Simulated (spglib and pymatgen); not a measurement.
# Mn3AlC in Pm-3m

Space group Pm-3m (No. 221); a = b = c = 3.961 Å, α = β = γ = 90.00°

```tsv
atom	site	symmetry	x	y	z
Mn	3c	4/mm.m	0.0000	0.5000	0.5000
Al	1a	m-3m	0.0000	0.0000	0.0000
C	1b	m-3m	0.5000	0.5000	0.5000
```

Problem. Expand the sites to the full conventional cell.

Solution. 5 atoms, in fractional coordinates:

| atom | x | y | z |
|---|---|---|---|
| Mn | 0.0000 | 0.5000 | 0.5000 |
| Mn | 0.5000 | 0.0000 | 0.5000 |
| Mn | 0.5000 | 0.5000 | 0.0000 |
| Al | 0.0000 | 0.0000 | 0.0000 |
| C | 0.5000 | 0.5000 | 0.5000 |

Structure: Materials Project mp-4593, relaxed with DFT. (spglib and pymatgen; tolerance 0.01 Å.)
